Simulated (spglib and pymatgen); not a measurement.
## LuIr: one structure

The cell below is in an arbitrary setting: basis, origin, orientation and order of atoms are not standard.

```cif
data_Ir2Lu2
_chemical_formula_sum 'Ir2 Lu2'
_space_group_name_H-M_alt 'P 1'
_space_group_IT_number 1
_cell_length_a 4.70715
_cell_length_b 4.70715
_cell_length_c 4.70715
_cell_angle_alpha 60.000
_cell_angle_beta 60.000
_cell_angle_gamma 90.000
loop_
_space_group_symop_operation_xyz
  'x, y, z'
loop_
_atom_site_label
_atom_site_type_symbol
_atom_site_fract_x
_atom_site_fract_y
_atom_site_fract_z
_atom_site_occupancy
Ir1 Ir 0.64610 0.09456 0.93029 1
Ir2 Ir 0.14610 0.59456 0.93029 1
Lu1 Lu 0.39610 0.34456 0.43029 1
Lu2 Lu 0.89610 0.84456 0.43029 1
```

What is the symmetry of this crystal? Give space group, standard cell and sites.

Cubic, point group m-3m, Pearson symbol cP2, CsCl type structure; the primitive cell holds 2 atoms. Sites, in one of the equivalent choices of origin:

Space group Pm-3m (No. 221); a = 3.328 Å, b = 3.328 Å, c = 3.328 Å, α = 90.00°, β = 90.00°, γ = 90.00°

```json
[
 {"atom": "Lu", "site": "1b", "symmetry": "m-3m", "x": "0.5000", "y": "0.5000", "z": "0.5000"},
 {"atom": "Ir", "site": "1a", "symmetry": "m-3m", "x": "0.0000", "y": "0.0000", "z": "0.0000"}
]
```

The structure is the DFT-relaxed one (GGA, GGA+U or r2SCAN) of Materials Project entry mp-1529. (spglib and pymatgen; tolerance 0.01 Å.)
